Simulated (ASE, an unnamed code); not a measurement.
One thermal frame of MgSe (rock salt), cell Mg32Se32, started from the crystal [in the CHGNet run: it stayed crystalline; mean temperature 310 K (target 300 K); density 4.03 g/cm³, volume +5 % from the start crystal's], 300 K, computed in the unnamed code (plane waves, PAW) at several levels on the same positions and k-sampling (Γ only); no spin polarisation or spin-orbit coupling.

The frame comes from MD with CHGNet (ASE). The base level is PBE, large-core Se (cutoff 420 eV), whose static pressure on this k-sampling is 0.5 GPa. On the run's last frame a denser k-mesh moved the forces by 0.029 eV/Å rms, the static pressure by -0.34 GPa and the free energy by -30 meV/atom, which is about how far such values are converged. CHGNet's forces on these frames are only 0.78 times the DFT ones, so the atoms are displaced more than DFT's own dynamics would at this temperature. That check is the base level's. Differences between levels on one k-sampling err less than the absolute values. Cutoffs of the other levels: 500 eV for r2SCAN, the files' default (420 eV for most) otherwise. Volume per atom 21.27 Å³.

```json
[
 {"level": "PBE, large-core Se", "static pressure less the base's (GPa)": "0", "rms force change from the base (eV/Å)": "0", "gap at the supercell's Γ (eV)": "1.67", "cost": "(base)"},
 {"level": "r2SCAN", "static pressure less the base's (GPa)": "(withheld)", "rms force change from the base (eV/Å)": "(withheld)", "gap at the supercell's Γ (eV)": "(withheld)", "cost": "roughly 90 core-seconds"}
]
```

What belongs in the gaps?


- r2SCAN, static pressure less the base's (GPa): -1.3
- r2SCAN, rms force change from the base (eV/Å): 0.03
- r2SCAN, gap at the supercell's Γ (eV): 2.34

The unnamed code is a quantum-chemistry and plane-wave program.
